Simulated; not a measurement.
## Unnamed-code run on Cs2InAgCl6 (P1, 10 atoms in the cell): self-consistent single point

Method of the run: PBE0, default PAW files made with PBE (plane waves; the unnamed code).

The input file:

Input for the unnamed code:
```yaml
# Cs2InAgCl6
crystal:
  lattice:
    - [0.000000, 5.340200, 5.340200]
    - [5.340200, 0.000000, 5.340200]
    - [5.340200, 5.340200, 0.000000]
  atoms:
    - { symbol: Cs, position_ang: [8.005318, 8.040467, 8.007267] }
    - { symbol: Cs, position_ang: [2.698344, 2.658357, 2.649882] }
    - { symbol: In, position_ang: [0.014210, -0.004614, 0.014947] }
    - { symbol: Ag, position_ang: [5.347265, 5.347687, 5.320724] }
    - { symbol: Cl, position_ang: [2.610418, 5.353711, 5.334443] }
    - { symbol: Cl, position_ang: [8.093986, 5.370869, 5.359863] }
    - { symbol: Cl, position_ang: [5.353065, 2.550127, 5.332377] }
    - { symbol: Cl, position_ang: [5.305361, 8.104934, 5.371253] }
    - { symbol: Cl, position_ang: [5.279882, 5.314642, 2.573448] }
    - { symbol: Cl, position_ang: [5.353962, 5.325621, 8.097607] }
basis:
  ecutwfc: 420.0
kpoints:
  mp_grid:
    grid: [2, 2, 2]
    shift: [0.5, 0.5, 0.5]
hamiltonian:
  xc: pbe0
  pseudopotentials:
    kind: paw
scf:
  occupations:
    method: fixed
output:
  forces: true
  eigenvalues: true
  stress: true
```

Log, with long lists cut:

```
WARN output.stress: scf.convergence.dr2_threshold = 1e-7 eV (the SCF's general default) is looser than the 1e-9 eV advised for a printed stress (1e-10 eV for …
WARN output.stress: scf.exx.energy_threshold = 1e-6 eV is looser than the 1e-7 eV advised for a stress under a hybrid functional (1e-8 eV for each atom of the …
Pseudopotentials: kind: paw
Pseudopotential: Cs, paw, valence charge 9
Pseudopotential: In, paw, valence charge 13
Pseudopotential: Ag, paw, valence charge 19
Pseudopotential: Cl, paw, valence charge 7
davidson cushion auto → on  (no smearing: the cushion is to keep the highest requested band from converging to the state above it …
Crystal: 10 atoms, lattice volume = 304.581 Å³
Basis set: ecut = 420 eV, 5961 PW (Γ), exchange–correlation on 108×108×108 points (8 copies of the dense FFT grid, shifted against one another)
Bands: 56, of which v1, the nominal top of the filled ones, is band 46 counted from 1 (45 counted from 0)
Symmetry: 1 space group operations
Space group: P1 (ITA 1), of the structure as read, at distance tolerance 6.7e-5 Å
k-points: 4 of 8 (time reversal used)
PAW frozen core: Cs, regenerated for the run's functional, and the local potential with it
PAW frozen core: In, regenerated for the run's functional, and the local potential with it
PAW frozen core: Ag, regenerated for the run's functional, and the local potential with it
PAW frozen core: Cl, regenerated for the run's functional, and the local potential with it
Initial density: superposition of atomic densities (neutral atoms: chi_scale 0, normalization atom), corrected by the library's trained network
Initial wavefunctions: pseudopotential atomic-orbital guess
Eigensolver: davidson
Functional: x = pbe(κ = 0.804, μ = 0.2195149727645171), c = pbe(β = 0.06672455060314922), warm-up for x = 0.75 pbe(κ = 0.804, μ = 0.2195149727645171) + 0.25 exact, c = pbe(β = 0.06672455060314922)
   [... inner SCF lines left out ...]
SCF 1 stopped early in 2 iterations: F = -31020.839265 eV  dr2 = 3.32e-4
Functional: x = 0.75 pbe(κ = 0.804, μ = 0.2195149727645171) + 0.25 exact, c = pbe(β = 0.06672455060314922)
Exchange kernel: α = 0.2500, full range, Wigner–Seitz truncation, v(0) = 6277.3138 eV·Å³, q-mesh 2×2×2, nearest image of the exchange supercell L = 15.10 Å, …
SCF 2 stopped early in 6 iterations: F = -31040.552650 eV  dr2 = 9.74e-6
hybrid outer 1: dexx = +4.200e-2 eV, tail = 6.59e-5 eV
Exchange kernel: α = 0.2500, full range, Wigner–Seitz truncation, v(0) = 6277.3138 eV·Å³, q-mesh 2×2×2, nearest image of the exchange supercell L = 15.10 Å, …
SCF 3 converged in 5 iterations: F = -31040.552525 eV  dr2 = 2.44e-9
hybrid outer 2: dexx = +1.481e-6 eV, tail = 3.60e-8 eV, Δε = 1.80e-3 eV (about 4.83e-5 eV left of the loop's levels), ΔF = 1.93e-3 eV/Å (tail 4.55e-4)
hybrid SCF converged: 2 outer / 11 inner (+2 warm-up), last move |dexx| = 1.48e-6 eV, tail = 3.60e-8 eV
Stability not checked (fock_operator)
Free energy (F): -31040.552525 eV
Frozen-core exchange: fock
Harris-Foulkes:  -31040.552525 eV  (|F-HF|=1.89e-9)
Internal energy: -31040.552525 eV  (E = F + TS)
E sigma→0 (E₀):  -31040.552525 eV
Fermi energy:    1.888261 eV
--- Per-component energies (eV) ---
  E_band       = -913.224959
  E_kinetic    = 2022.073466
  E_local      = -7775.643580  (includes V_loc(G=0)·N_el)
  E_nonlocal   = 685.799808
  E_hartree    = 3211.267478
  E_xc         = -1068.820909
  E_vxc        = -1014.282621  (∫ρ·V_xc dr)
  E_exx        = -274.886593  (= α·E_x^exact, valence–valence)
  E_paw        = -22220.499625  (= ΣΔE_a)
  E_vpaw       = -703.937722  (= ΣTr[D̂ρ^β])
  E_aug_tail   = 0.000883  (compensation charges beyond the density's cutoff)
  E_ewald      = -5618.833970
  E_core_change = -1.009483  (= ΣΔE_core)
  E_smearing   = -0.000000  (= −TS)
  E_closure    = -0.000000  (closes the sum)
  Σ components = -31040.552525   (vs F -31040.552525, Δ=0.00e0)
--- Forces (eV/Å), atoms counted from 1 ---
  atom   1  Cs     0.00713240    -0.02010135     0.00388596
  atom   2  Cs    -0.02931893     0.00511496     0.02045173
  atom   3  In    -0.05161650    -0.01346988    -0.15363219
  atom   4  Ag     0.03427299    -0.02278469     0.04125070
  atom   5  Cl    -0.44154692    -0.04584567     0.03824699
  atom   6  Cl     0.33042486    -0.02246660    -0.05663992
  atom   7  Cl     0.01297504    -0.27293159     0.01628619
  atom   8  Cl     0.05154959     0.38059319    -0.04444980
  atom   9  Cl     0.09390053     0.03287149    -0.28350258
  atom  10  Cl    -0.00779386    -0.02095789     0.41811986
  max |Σ_I F_I| component: 2.20e-5 eV/Å
--- Stress (GPa, compression-positive) ---
       -1.158375      -0.074131       0.039638
       -0.074131      -0.971705      -0.001973
        0.039638      -0.001973      -1.051119
  P = ⅓ Tr σ = -1.0604 GPa (-10.604 kbar)
  The stress holds the Pulay correction. Without it, at fixed plane waves, as pw.x and ABINIT print it: P = -1.0788 GPa
--- Band table (eV) ---
  k-point 0: bands = ["-91.3423", "-53.5819", "-53.5795", "-53.5782", "-18.6625", "-18.6503", "-13.6386", "-13.5889", "-13.1285", "-12.8784", "-12.8756", "-12.8709", "-12.7374", "-12.6682", "-12.6370", "-11.8533", "-11.8336", "-4.6277", "-4.6258", [...]
  k-point 1: bands = ["-91.3423", "-53.5820", "-53.5796", "-53.5782", "-18.6585", "-18.6529", "-13.6530", "-13.5967", "-13.0641", "-12.8781", "-12.8754", "-12.8707", "-12.7657", "-12.6720", "-12.6270", "-11.9081", "-11.8419", "-4.5660", "-4.5454", [...]
  k-point 2: bands = ["-91.3423", "-53.5821", "-53.5795", "-53.5782", "-18.6585", "-18.6530", "-13.6581", "-13.5888", "-13.0712", "-12.8781", "-12.8755", "-12.8709", "-12.7506", "-12.6649", "-12.6479", "-11.8981", "-11.8480", "-4.5652", "-4.5459", [...]
  k-point 3: bands = ["-91.3423", "-53.5820", "-53.5796", "-53.5782", "-18.6585", "-18.6529", "-13.6402", "-13.6114", "-13.0618", "-12.8789", "-12.8753", "-12.8705", "-12.7548", "-12.6855", "-12.6249", "-11.9169", "-11.8320", "-4.5650", "-4.5454", [...]
```

The run converged, with 13 iterations in all over 3 SCF loops.

The starting cell comes from a database of computed structures (which also holds hypothetical and non-ambient phases and stackings), without a prior relaxation at this level. Its atoms were displaced at random from the sites of space group no. 225. The unnamed code's pressure includes its estimate of the finite-basis (Pulay) stress. The shifted mesh does not hold Γ, so a gap read on it misses any band edge there.

Cost on one core of a shared machine: roughly 5 min.
